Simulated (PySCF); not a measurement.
Gas-phase reaction: 2 AlO + 2 Cl + AlH ⇌ AlCl2OH + Al2O

Computed with PySCF (xtb for GFN2) and rigid-rotor harmonic-oscillator thermochemistry at 1 bar. † marks an energy on the PBE0/def2-TZVP geometry and frequencies; other levels use their own. 6-31G* has spherical d functions here. Open shells (unrestricted): AlO (multiplicity 2), Cl (multiplicity 2); the rest are closed-shell singlets. GFN2 has no spin-polarisation term. Spin-orbit splitting is ignored; it lowers the true energy and changes the entropy of Cl. B3LYP is the form with VWN-RPA correlation. AlCl2OH: computed as isolated molecules; such fragments, hydroxides, amides, oligomers or adducts are transient or little studied in the gas. Warning, point group unlike the PBE0 one: AlCl2OH (GFN2-xTB).

```
level               ΔH°(298 K), kJ
------------------  --------------
B3LYP/6-31G*                 -1407
BLYP/def2-TZVP†                ___
GFN2-xTB                       ___
M06-2X/def2-TZVP†            -1549
PBE/def2-TZVP†               -1435
PBE0/def2-QZVP†              -1494
PBE0/def2-SVP†                 ___
PBE0/def2-TZVP               -1491
r2SCAN/def2-TZVP†              ___
ωB97X-V/def2-TZVP†           -1528
```

**Question.** Complete the blanks.

**Answer.** 
- BLYP/def2-TZVP†, ΔH°(298 K), kJ: -1367
- GFN2-xTB, ΔH°(298 K), kJ: -1385
- PBE0/def2-SVP†, ΔH°(298 K), kJ: -1508
- r2SCAN/def2-TZVP†, ΔH°(298 K), kJ: -1485
